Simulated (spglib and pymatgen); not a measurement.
Space group P4/nmm, origin choice 1 (No. 129); a = 3.8869 Å, b = 3.8869 Å, c = 7.6406 Å, α = 90.00°, β = 90.00°, γ = 90.00°

```
atom  site  symmetry       x       y       z
----  ----  --------  ------  ------  ------
Nd      2c       4mm  0.0000  0.5000  0.2997
Co      2a      -4m2  0.0000  0.0000  0.0000
P       2c       4mm  0.5000  0.0000  0.1580
```

Describe the stacking of atomic layers parallel to (100) and the surface mesh of an ideal cut.

Surface mesh 3.887 Å × 7.641 Å, angle 90.0°, area 29.70 Å². The stacking repeats (up to a lateral shift) every 3.887 Å. Layers (atoms within 0.1 Å grouped), per mesh:

```tsv
layer	height (Å)	atoms	gap to next (Å)
1	0.00	Co Nd P	1.94
2	1.94	Co Nd P	1.94
```

The structure is the DFT-relaxed one (GGA, GGA+U or r2SCAN) of Materials Project entry mp-1018813. (spglib and pymatgen; tolerance 0.01 Å.)
